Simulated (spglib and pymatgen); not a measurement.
```cif
data_Cu4Ge4Ho2
_chemical_formula_sum 'Ho2 Cu4 Ge4'
_space_group_name_H-M_alt 'I4/mmm'
_space_group_IT_number 139
_space_group_name_Hall '-I 4 2'
_cell_length_a 4.00386
_cell_length_b 4.00386
_cell_length_c 10.27536
_cell_angle_alpha 90.000
_cell_angle_beta 90.000
_cell_angle_gamma 90.000
loop_
_atom_site_label
_atom_site_type_symbol
_atom_site_symmetry_multiplicity
_atom_site_Wyckoff_symbol
_atom_site_fract_x
_atom_site_fract_y
_atom_site_fract_z
_atom_site_occupancy
Ho1 Ho 2 a 0.00000 0.00000 0.00000 1
Cu1 Cu 4 d 0.00000 0.50000 0.25000 1
Ge1 Ge 4 e 0.00000 0.00000 0.38135 1
```

### Question
Do the factor-group analysis of the Γ-point phonons.

### Answer
Point group 4/mmm, 5 atoms in the primitive cell, 15 modes. Γ = A1g + B1g + 2Eg + 3A2u + 3Eu. Acoustic: A2u + Eu. IR active: 2A2u + 2Eu. Raman active: A1g + B1g + 2Eg. Silent: none. (Labels as in phonopy's character tables, standard setting.)

The structure is the DFT-relaxed one (GGA, GGA+U or r2SCAN) of Materials Project entry mp-4539. By spglib and pymatgen, symprec 0.01 Å.
